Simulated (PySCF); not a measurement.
Homolysis of single bonds, series SiH2(OH)-X. Isolated molecules, 0 K electronic values unless said otherwise. One relaxed conformer stands for each flexible species; it need not be the lowest. Strings in code marks are SMILES.

Computed with B3LYP-D3(BJ)/def2-TZVP // PBE0-D4/def2-TZVP (PySCF). B3LYP has the VWN-RPA correlation part, as in Gaussian. 

| species | highest occupied spin orbital (eV) |
|---|---|
| radical fragment (`F[SiH2]`) | -6.27 |
| whole molecule (`O[SiH2]Cl` (H–O–Si–Cl torsion 61°)) | – |
| radical fragment (`[SiH2]Cl`) | -6.24 |
| whole molecule (`[SiH2](C#N)O`) | – |
